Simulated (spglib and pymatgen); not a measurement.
K(Nb₃Se₄)₂: trigonal, a = 10.1836 Å, b = 10.1836 Å, c = 3.5207 Å, α = 90.00°, β = 90.00°, γ = 120.00°.

### Question
Compute d for (-1 1 1) and (211) and their interplanar angle.

### Answer
d(-1 1 1) = 3.270 Å, d(211) = 2.421 Å, angle between normals 54.0°; both lie in the zone [0 1 -1].

### Question
Compute d for (310) and (3 -1 3) and their interplanar angle.

### Answer
d(310) = 2.446 Å, d(3 -1 3) = 1.107 Å, angle between normals 73.8°; both lie in the zone [1 -3 -2].

### Question
Give the spacings of the planes (-1 3 2) and (100) and the angle between them.

### Answer
d(-1 3 2) = 1.557 Å, d(100) = 8.819 Å, angle between normals 84.9°; both lie in the zone [0 2 -3].

The structure is the DFT-relaxed one (GGA, GGA+U or r2SCAN) of Materials Project entry mp-1223754. Worked out with spglib and pymatgen to 0.01 Å.
